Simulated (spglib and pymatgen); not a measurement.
The cell below is in an arbitrary setting: basis, origin, orientation and order of atoms are not standard.

```cif
data_Dy4O14Pt4
_chemical_formula_sum 'Dy4 O14 Pt4'
_space_group_name_H-M_alt 'P 1'
_space_group_IT_number 1
_cell_length_a 7.20463
_cell_length_b 7.20463
_cell_length_c 7.20463
_cell_angle_alpha 60.000
_cell_angle_beta 60.000
_cell_angle_gamma 90.000
loop_
_space_group_symop_operation_xyz
  'x, y, z'
loop_
_atom_site_label
_atom_site_type_symbol
_atom_site_fract_x
_atom_site_fract_y
_atom_site_fract_z
_atom_site_occupancy
Dy1 Dy 0.59688 0.51320 0.86096 1
Dy2 Dy 0.09688 0.51320 0.36096 1
Dy3 Dy 0.09688 0.51320 0.86096 1
Dy4 Dy 0.09688 0.01320 0.36096 1
O1 O 0.93740 0.67268 0.11096 1
O2 O 0.97188 0.63820 0.61096 1
O3 O 0.25636 0.92268 0.04200 1
O4 O 0.50636 0.67268 0.11096 1
O5 O 0.25636 0.35372 0.61096 1
O6 O 0.68740 0.35372 0.61096 1
O7 O 0.22188 0.38820 0.11096 1
O8 O 0.50636 0.67268 0.54200 1
O9 O 0.50636 0.10372 0.11096 1
O10 O 0.93740 0.10372 0.67992 1
O11 O 0.68740 0.92268 0.61096 1
O12 O 0.25636 0.92268 0.61096 1
O13 O 0.93740 0.10372 0.11096 1
O14 O 0.68740 0.35372 0.17992 1
Pt1 Pt 0.09688 0.01320 0.86096 1
Pt2 Pt 0.59688 0.01320 0.86096 1
Pt3 Pt 0.59688 0.01320 0.36096 1
Pt4 Pt 0.59688 0.51320 0.36096 1
```

Problem. Determine the space group and list the independent atoms.

Solution. Cubic, point group m-3m, Pearson symbol cF88; the primitive cell holds 22 atoms. Sites, in one of the equivalent choices of origin:

Space group Fd-3m, origin choice 1 (No. 227); a = 10.189 Å, b = 10.189 Å, c = 10.189 Å, α = 90.00°, β = 90.00°, γ = 90.00°

```csv
atom,site,symmetry,x,y,z
Dy,16d,.-3m,0.6250,0.6250,0.6250
Pt,16c,.-3m,0.1250,0.1250,0.1250
O,48f,2.mm,0.0000,0.0000,0.2155
O,8b,-43m,0.5000,0.5000,0.5000
```

Coordinates from mp-1178365 of the Materials Project (computed, not measured). Analysis: spglib and pymatgen, 0.01 Å.
